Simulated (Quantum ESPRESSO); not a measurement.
# Quantum ESPRESSO run on CdF2 (Fm-3m, 3 atoms in the cell): self-consistent single point

Method: PBE, SSSP 1.1.2 efficiency (PBE) pseudopotentials (plane waves; Quantum ESPRESSO 7.5).

Input as run:

```fortran
&control
   calculation = 'scf'
   prefix = 'scf'
   outdir = './tmp/'
   pseudo_dir = './'
   tprnfor = .true.
   tstress = .true.
/
&system
   ibrav = 0
   nat = 3
   ntyp = 2
   ecutwfc = 45
   ecutrho = 360
   occupations = 'smearing'
   smearing = 'fd'
   degauss = 0.0036749
/
&electrons
   conv_thr = 1.0d-9
/
ATOMIC_SPECIES
Cd   112.4140  Cd.pbe-dn-rrkjus_psl.0.3.1.UPF
F     18.9984  f_pbe_v1.4.uspp.F.UPF
ATOMIC_POSITIONS angstrom
Cd    0.00000000    0.00000000    0.00000000
F     1.34750000    1.34750000    1.34750000
F     4.04250000    4.04250000    4.04250000
K_POINTS automatic
7 7 7  0 0 0
CELL_PARAMETERS angstrom
   0.00000000     2.69500000     2.69500000
   2.69500000     0.00000000     2.69500000
   2.69500000     2.69500000     0.00000000
```

Output (repeated stretches shortened):

```
     file Cd.pbe-dn-rrkjus_psl.0.3.1.UPF: wavefunction(s)  4D renormalized
     Message from routine setup:
     using ibrav=0 with symmetry is DISCOURAGED, use correct ibrav instead
     G-vector sticks info
     --------------------
     sticks:   dense  smooth     PW     G-vecs:    dense   smooth      PW
     Sum        1285     649    199                30467    10849    1837

     bravais-lattice index     =            0
     lattice parameter (alat)  =       7.2023  a.u.
     unit-cell volume          =     264.1818 (a.u.)^3
     number of atoms/cell      =            3
     number of atomic types    =            2
     number of electrons       =        26.00
     number of Kohn-Sham states=           17
     kinetic-energy cutoff     =      45.0000  Ry
     charge density cutoff     =     360.0000  Ry
     scf convergence threshold =      1.0E-09
     mixing beta               =       0.7000
     number of iterations used =            8  plain     mixing
     Exchange-correlation=  SLA  PW   PBX  PBC
                           (   1   4   3   4   0   0   0)

     crystal axes: (cart. coord. in units of alat)
               a(1) = (   0.000000   0.707107   0.707107 )
               a(2) = (   0.707107   0.000000   0.707107 )
               a(3) = (   0.707107   0.707107   0.000000 )

     reciprocal axes: (cart. coord. in units 2 pi/alat)
               b(1) = ( -0.707107  0.707107  0.707107 )
               b(2) = (  0.707107 -0.707107  0.707107 )
               b(3) = (  0.707107  0.707107 -0.707107 )

     ./Cd.pbe-dn-rrkjus_psl.0.3.1.UPF
     Pseudo is Ultrasoft + core correction, Zval = 12.0
     Using radial grid of 1239 points,  6 beta functions with:
     Q(r) pseudized with 0 coefficients

     ./f_pbe_v1.4.uspp.F.UPF
     Pseudo is Ultrasoft, Zval =  7.0
     Using radial grid of  799 points,  4 beta functions with:
     Q(r) pseudized with  8 coefficients,  rinner =    0.950   0.950   0.950

     atomic species   valence    mass     pseudopotential
     Cd               12.00   112.41400     Cd( 1.00)
     F                 7.00    18.99840     F ( 1.00)

     48 Sym. Ops., with inversion, found

   Cartesian axes

     site n.     atom                  positions (alat units)
         1        Cd     tau(   1) = (   0.0000000   0.0000000   0.0000000  )
         2        F      tau(   2) = (   0.3535534   0.3535534   0.3535534  )
         3        F      tau(   3) = (   1.0606602   1.0606602   1.0606602  )

     number of k points=    20  Fermi-Dirac smearing, width (Ry)=  0.0037
                       cart. coord. in units 2pi/alat
        k(    1) = (   0.0000000   0.0000000   0.0000000), wk =   0.0058309
        k(    2) = (   0.1010153   0.1010153  -0.1010153), wk =   0.0466472
        k(    3) = (   0.2020305   0.2020305  -0.2020305), wk =   0.0466472
   [... 17 lines left out ...]

     Dense  grid:    30467 G-vectors     FFT dimensions: (  45,  45,  45)

     Smooth grid:    10849 G-vectors     FFT dimensions: (  32,  32,  32)

     Initial potential from superposition of free atoms

     starting charge      25.9951, renormalised to      26.0000

     Self-consistent Calculation

     iteration #  1     ecut=    45.00 Ry     beta= 0.70
     Davidson diagonalization with overlap
     ethr =  1.00E-02,  avg # of iterations =  2.5

     total energy              =    -219.49053294 Ry
     estimated scf accuracy    <       0.33065953 Ry

     iteration #  2     ecut=    45.00 Ry     beta= 0.70
     Davidson diagonalization with overlap
     ethr =  1.27E-03,  avg # of iterations =  2.0

     total energy              =    -219.57219595 Ry
     estimated scf accuracy    <       0.30144374 Ry

     iteration #  3     ecut=    45.00 Ry     beta= 0.70
     Davidson diagonalization with overlap
     ethr =  1.16E-03,  avg # of iterations =  2.0

     total energy              =    -219.63413796 Ry
     estimated scf accuracy    <       0.00640858 Ry

   [... 4 blocks of this kind left out ...]

     iteration #  8     ecut=    45.00 Ry     beta= 0.70
     Davidson diagonalization with overlap
     ethr =  1.35E-09,  avg # of iterations =  3.0

     total energy              =    -219.63596318 Ry
     estimated scf accuracy    <       0.00000011 Ry

     iteration #  9     ecut=    45.00 Ry     beta= 0.70
     Davidson diagonalization with overlap
     ethr =  4.05E-10,  avg # of iterations =  2.0

     End of self-consistent calculation

          k = 0.0000 0.0000 0.0000 (  1363 PWs)   bands (ev):

   -16.3005 -15.2004  -1.0073  -1.0073  -1.0073   0.2520   0.2520   3.5228
     3.5228   3.5228   4.0663   4.0663   4.0663   7.5680  17.1982  17.1982
    17.1982

          k = 0.1010 0.1010-0.1010 (  1360 PWs)   bands (ev):

   -16.2369 -15.2570  -0.9301  -0.9301  -0.7900   0.2282   0.2282   2.9492
     3.3940   3.3940   3.8977   4.0737   4.0737   8.3055  16.3185  17.4956
    17.4956

   [... 18 blocks of this kind left out ...]

     the Fermi energy is     5.9398 ev

!    total energy              =    -219.63596321 Ry
     estimated scf accuracy    <          4.4E-10 Ry
     smearing contrib. (-TS)   =      -0.00000000 Ry
     internal energy E=F+TS    =    -219.63596321 Ry

     The total energy is F=E-TS. E is the sum of the following terms:
     one-electron contribution =     -69.76282325 Ry
     hartree contribution      =      57.77228513 Ry
     xc contribution           =     -61.77503383 Ry
     ewald contribution        =    -145.87039125 Ry

     convergence has been achieved in   9 iterations

     Forces acting on atoms (cartesian axes, Ry/au):

     atom    1 type  1   force =     0.00000000    0.00000000   -0.00000000
   [... zero for the other atoms too ...]

     Total force =     0.000000     Total SCF correction =     0.000000

          total   stress  (Ry/bohr**3)                   (kbar)     P=       48.14
   0.00032724  -0.00000000  -0.00000000           48.14       -0.00       -0.00
  -0.00000000   0.00032724  -0.00000000           -0.00       48.14       -0.00
  -0.00000000  -0.00000000   0.00032724           -0.00       -0.00       48.14

   JOB DONE.
```

The run converged in 9 iterations.

The starting cell has typed, rounded lattice constants, without a prior relaxation at this level. With a pressure of about 5 GPa the cell is away from its equilibrium volume at this level.
